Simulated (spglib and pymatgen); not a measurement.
Space group I-42d (No. 122); a = b = 5.338 Å, c = 10.645 Å, α = β = γ = 90.00°

| atom | site | symmetry | x | y | z |
|---|---|---|---|---|---|
| Be | 4b | -4.. | 0.0000 | 0.0000 | 0.5000 |
| Si | 4a | -4.. | 0.0000 | 0.0000 | 0.0000 |
| As | 8d | .2. | 0.2500 | 0.2334 | 0.3750 |

What layers does a cut along (101) meet, and what is the surface unit cell?

Surface mesh 5.338 Å × 6.525 Å, angle 114.1°, area 31.78 Å². The stacking repeats (up to a lateral shift) every 4.771 Å. Layers (atoms within 0.1 Å grouped), per mesh:

| layer | height (Å) | atoms | gap to next (Å) |
|---|---|---|---|
| 1 | 0.00 | As | 0.52 |
| 2 | 0.52 | Be | 0.60 |
| 3 | 1.11 | As | 0.60 |
| 4 | 1.71 | Be | 0.52 |
| 5 | 2.23 | As | 0.68 |
| 6 | 2.90 | Si | 0.60 |
| 7 | 3.50 | As | 0.60 |
| 8 | 4.10 | Si | 0.68 |

Coordinates from mp-1009087 of the Materials Project (computed, not measured). (spglib and pymatgen; tolerance 0.01 Å.)
